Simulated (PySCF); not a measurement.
Gas-phase reaction: 2 GaH + 2 F → 2 GaF + H2

Method: PySCF energies (xtb for GFN2) plus ideal-gas RRHO corrections (1 bar). † marks an energy on the PBE0/def2-TZVP geometry and frequencies; other levels use their own. MP2 freezes the core. 6-31G* has spherical d functions here. Open shells (unrestricted): F (multiplicity 2, electronic degeneracy 6); the rest are closed-shell singlets. GFN2 has no spin-polarisation term. Spin-orbit splitting is ignored; it lowers the true energy and changes the entropy of F. B3LYP is the form with VWN-RPA correlation. Ga: all electrons, no relativistic terms. GaH: computed as isolated molecules; such fragments, hydroxides, amides, oligomers or adducts are transient or little studied in the gas. MP2 isn't extrapolated to the basis-set limit; its ΔH°(298 K) is -1043.7 kJ in def2-SVP and -1095.4 kJ in def2-TZVPP. The harmonic model lacks anharmonicity and excited electronic states, which grow with temperature; levels with a mode under 35 cm⁻¹ are left out.

```
level               ΔE electronic, kJ  ΔH°(298 K), kJ  ΔS°(298 K), J/K  ΔG°(2000 K), kJ
------------------  -----------------  --------------  ---------------  ---------------
B3LYP/6-31G*                    -1045           -1032             -135             -751
B3LYP/def2-TZVP†                -1048           -1036             -134             -757
GFN2-xTB                        -1192           -1178             -134             -893
M06-2X/def2-TZVP†               -1065           -1054             -134             -775
MP2/def2-TZVPP†                 -1107           -1095             -134             -817
PBE/def2-SVP                    -1092           -1080             -134             -801
PBE0/def2-QZVP†                 -1038           -1026             -134             -747
PBE0/def2-TZVP                  -1031           -1020             -134             -741
r2SCAN/def2-TZVP†               -1066           -1054             -134             -776
LDA/def2-TZVP†                  -1223           -1212             -134             -933
ωB97X-V/def2-TZVP†              -1052           -1040             -134             -761
```
ΔH° is lowest at LDA/def2-TZVP† and highest at PBE0/def2-TZVP. No reference value is set beside these.
